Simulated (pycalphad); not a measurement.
An equivalent pycalphad script:

```python
from pycalphad import Database, equilibrium, calculate, variables as v
import numpy as np
db = Database('COST507.tdb')
comps = ['MG', 'CU', 'VA']
phases = ['CUMG2', 'FCC_A1', 'HCP_A3', 'LAVES_C15', 'LIQUID']
eq = equilibrium(db, comps, phases, {v.X('CU'): 0.732, v.T: np.arange(1600, 349, -40), v.P: 101325, v.N: 1}, output=['HM', 'SM'])
```

Computed with pycalphad from the COST 507 light-alloy database (1999), at 1 atm. No gas phase is included, though pure Mg would boil below 1327 °C. The database dates from 1999; later assessments differ in places, in temperatures and in the compounds included. Amounts are mole fractions of atoms. Diffusion is slow at the low end, where real alloys seldom reach equilibrium.

Results at three of the temperatures:

```
T = 1440.00 K, P = 101325 Pa, N = 1 mol of atoms
G = -93282 J/mol, H = 36830 J/mol, S = 90.36 J/(mol K)  (SER reference)
chemical potentials (J/mol): Mg -115059, Cu -85309
phase             fraction      x(Mg)      x(Cu)
LIQUID              1.0000     0.2680     0.7320
```

```
T = 1360.00 K, P = 101325 Pa, N = 1 mol of atoms
G = -86126 J/mol, H = 34256 J/mol, S = 88.52 J/(mol K)  (SER reference)
chemical potentials (J/mol): Mg -107385, Cu -78343
phase             fraction      x(Mg)      x(Cu)
LIQUID              1.0000     0.2680     0.7320
```

```
T = 1280.00 K, P = 101325 Pa, N = 1 mol of atoms
G = -79122 J/mol, H = 31704 J/mol, S = 86.58 J/(mol K)  (SER reference)
chemical potentials (J/mol): Mg -99872, Cu -71525
phase             fraction      x(Mg)      x(Cu)
LIQUID              1.0000     0.2680     0.7320
```

Changes of the phase set, refined by bisection:

```csv
T (°C),phases above,phases below
780.6,liquid,LAVES_C15 + liquid
725.5,LAVES_C15 + liquid,fcc + LAVES_C15
```

Database names, with the compositions (at.%) that they take in these runs: LAVES_C15: Cu 67-69 Mg 31-33.
